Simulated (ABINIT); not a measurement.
Input and output of a self-consistent single point for KZnF₃ (P1, 5 atoms in the cell) (ABINIT).

Method of the run: PBE, PAW (JTH v2.0 PBE PAW) (plane waves; ABINIT).

The change in words: atoms moved at random. Reference geometry:
```
KZnF3
1.0
    3.99370     0.00000     0.00000
    0.00000     3.99370     0.00000
    0.00000     0.00000     3.99370
K Zn F
1 1 3
Direct
  0.00000   0.00000   0.00000
  0.50000   0.50000   0.50000
  0.50000   0.00000   0.50000
  0.00000   0.50000   0.50000
  0.50000   0.50000   0.00000
```

Reference input (self-consistent single point, DFT, PBE, plane waves, PAW (JTH v2.0 PBE PAW)): pseudos = [K.GGA_PBE-JTH.xml, Zn.GGA_PBE-JTH.xml, F.GGA_PBE-JTH.xml]; ecut = 30 Ha; pawecutdg = 60 Ha; pawxcdev = 0; ixc = 11; occopt = 3; tsmear = 0.00036749 Ha; ngkpt = 4 4 4; nshiftk = 1; shiftk = 0 0 0; potentials = JTH v2.0 PBE PAW; nband = 28. This run's input differs from it in these lines:

```diff
@@ -13,7 +13,7 @@
 xcart
-         0.0000000000    0.0000000000    0.0000000000
-         1.9968525000    1.9968525000    1.9968525000
-         1.9968525000    0.0000000000    1.9968525000
-         0.0000000000    1.9968525000    1.9968525000
-         1.9968525000    1.9968525000    0.0000000000
+         3.9757692708    0.0062581357    3.9919357887
+         1.9738966837    1.9965569658    2.0088336150
+         2.0518897486    0.0247250277    1.9549545408
+         0.0494101183    1.9750149211    1.9920720351
+         1.9332926849    1.9879984560    0.0364665204
       Angstrom
@@ -21,2 +21,3 @@
 pawecutdg 60 Ha
+pawovlp -1
 pawxcdev 0
```

Log, with long lists cut:

```
--- !BeginCycle
solver: {iscf: 17, nstep: 80, nline: 4, wfoptalg: 10, }
tolerances: {tolvrs: 1.00E-10, }
...

     iter   Etot(hartree)      deltaE(h)  residm     nres2
 ETOT  1  -164.31008708151    -1.643E+02 1.383E+01 4.226E+01
 ETOT  2  -166.34092302720    -2.031E+00 1.642E+00 8.503E+01
 ETOT  3  -166.23359225668     1.073E-01 7.007E-02 2.797E+01
 ETOT  4  -166.21851091475     1.508E-02 1.059E-01 3.305E+00
 ETOT  5  -166.21903849218    -5.276E-04 5.968E-02 2.765E+00
   [... 28 lines left out ...]
 ETOT 34  -166.21531904507    -7.248E-12 7.978E-05 1.209E-09
 ETOT 35  -166.21531904507     1.364E-12 6.662E-05 7.166E-10
 ETOT 36  -166.21531904507     2.842E-13 8.151E-05 3.119E-10
 ETOT 37  -166.21531904507     2.046E-12 4.276E-05 8.914E-11
 At SCF step   37       nres2   =  8.91E-11 < tolvrs=  1.00E-10 =>converged.

 Cartesian components of stress tensor (hartree/bohr^3)
  sigma(1 1)= -3.02695115E-04  sigma(3 2)= -1.34740541E-07
  sigma(2 2)= -2.70697249E-04  sigma(3 1)=  1.08632760E-06
  sigma(3 3)= -2.79887422E-04  sigma(2 1)=  3.05662162E-07

 ----iterations are completed or convergence reached----

 reduced coordinates (array xred) for    5 atoms
       0.995508999989      0.001566999991      0.999557000004
       0.494252000010      0.499925999992      0.503000000000
       0.513780999999      0.006191000011      0.489508999989
       0.012372000010      0.494532000010      0.498802999996
       0.484084999994      0.497782999996      0.009131000011
 cartesian forces (eV/Angstrom) at end:
    1      0.02446953478252    -0.02623587814389    -0.00120069996546
   [... lines left out ...]
 Fermi (or HOMO) energy (hartree) =   0.20904   Average Vxc (hartree)=  -0.35907
   [... lines left out ...]
'-kT*entropy'       :  6.58550453649078E-16
total_energy        : -1.66215315129541E+02
total_energy_eV     : -4.52294874340080E+03
...

-Cartesian components of stress tensor (GPa)         [Pressure=  8.3681E+00 GPa]
- sigma(1 1)= -8.90559625E+00  sigma(3 2)= -3.96420290E-03
- sigma(2 2)= -7.96418669E+00  sigma(3 1)=  3.19608560E-02
- sigma(3 3)= -8.23457086E+00  sigma(2 1)=  8.99288978E-03

 Calculation completed.
```

The run converged in 37 iterations. Against the reference run the free energy goes up by 10.8 meV/atom, the pressure goes from 7.96 to 8.37 GPa, the largest force goes from 0.000 to 0.945 eV/Å and the gap on the mesh goes from 3.939 to 3.913 eV.

The starting cell has typed, rounded lattice constants, without a prior relaxation at this level. Its lattice was rescaled by a random factor within 2.5 % of one. For this run, on top of that: atoms moved at random. With a pressure of about 8 GPa the cell is away from its equilibrium volume at this level.

Cost on one core of a shared machine: roughly 5 min.
